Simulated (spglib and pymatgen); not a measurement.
# La3(GaRh)2 in Pbcm

Space group Pbcm (No. 57); a = 5.774 Å, b = 8.257 Å, c = 13.803 Å, α = 90.00°, β = 90.00°, γ = 90.00°

```csv
atom,site,symmetry,x,y,z
La,4d,..m,0.6354,0.2625,0.2500
La,8e,1,0.1547,0.4017,0.0960
Ga,4d,..m,0.1425,0.1102,0.2500
Ga,4c,2..,0.6282,0.2500,0.0000
Rh,8e,1,0.3593,0.0298,0.0889
```

Question: Do the factor-group analysis of the Γ-point phonons.

Answer: Point group mmm, 28 atoms in the primitive cell, 84 modes. Γ = 11Ag + 12B1g + 10B2g + 9B3g + 9Au + 10B1u + 12B2u + 11B3u. Acoustic: B1u + B2u + B3u. IR active: 9B1u + 11B2u + 10B3u. Raman active: 11Ag + 12B1g + 10B2g + 9B3g. Silent: 9Au. (Labels as in phonopy's character tables, standard setting.)

The structure is the DFT-relaxed one (GGA, GGA+U or r2SCAN) of Materials Project entry mp-1211591. By spglib and pymatgen, symprec 0.01 Å.
